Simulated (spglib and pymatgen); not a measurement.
Here is the system:

```xyz
3
Lattice="4.0376 0.0000 0.0000 -2.0188 3.4966 0.0000 0.0000 0.0000 7.0406" Properties=species:S:1:pos:R:3 pbc="T T T"
Fe     0.0000     0.0000     0.0000
I      0.0000     2.3311     1.5993
I      2.0188     1.1655     5.4413
```

Reduce this cell to its standard setting and name the space group.

Trigonal, point group -3m, Pearson symbol hP3, CdI2 type structure; the primitive cell holds 3 atoms. Sites, in one of the equivalent choices of origin:

Space group P-3m1 (No. 164); a = 4.038 Å, b = 4.038 Å, c = 7.041 Å, α = 90.00°, β = 90.00°, γ = 120.00°

```json
[
 {"atom": "Fe", "site": "1a", "symmetry": "-3m.", "x": "0.0000", "y": "0.0000", "z": "0.0000"},
 {"atom": "I", "site": "2d", "symmetry": "3m.", "x": "0.3333", "y": "0.6667", "z": "0.2272"}
]
```

Structure: Materials Project mp-571122, relaxed with DFT. (spglib and pymatgen; tolerance 0.01 Å.)
